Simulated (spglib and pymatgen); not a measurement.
```cif
data_Au5Ca4Cd3
_chemical_formula_sum 'Ca4 Cd3 Au5'
_space_group_name_H-M_alt 'Pm'
_space_group_IT_number 6
_space_group_name_Hall 'P -2y'
_cell_length_a 7.41004
_cell_length_b 4.25071
_cell_length_c 8.85585
_cell_angle_alpha 90.000
_cell_angle_beta 90.266
_cell_angle_gamma 90.000
loop_
_atom_site_label
_atom_site_type_symbol
_atom_site_symmetry_multiplicity
_atom_site_Wyckoff_symbol
_atom_site_fract_x
_atom_site_fract_y
_atom_site_fract_z
_atom_site_occupancy
Ca1 Ca 1 b 0.54337 0.50000 0.81467 1
Ca2 Ca 1 b 0.03931 0.50000 0.67640 1
Ca3 Ca 1 a 0.46360 0.00000 0.19345 1
Ca4 Ca 1 a 0.94217 0.00000 0.32515 1
Cd1 Cd 1 b 0.14390 0.50000 0.06311 1
Cd2 Cd 1 a 0.36439 0.00000 0.55994 1
Cd3 Cd 1 a 0.86278 0.00000 0.93694 1
Au1 Au 1 b 0.74997 0.50000 0.12418 1
Au2 Au 1 b 0.24535 0.50000 0.37115 1
Au3 Au 1 a 0.25070 0.00000 0.86840 1
Au4 Au 1 a 0.74712 0.00000 0.63389 1
Au5 Au 1 b 0.64733 0.50000 0.43272 1
```

### Question
How many optical modes are there at Γ, of which symmetry, and which show in IR and Raman spectra?

### Answer
Point group m, 12 atoms in the primitive cell, 36 modes. Γ = 24A' + 12A''. Acoustic: 2A' + A''. IR active: 22A' + 11A''. Raman active: 22A' + 11A''. Silent: none. (Labels as in phonopy's character tables, standard setting.)

Coordinates from mp-1227574 of the Materials Project (computed, not measured). (spglib and pymatgen; tolerance 0.01 Å.)
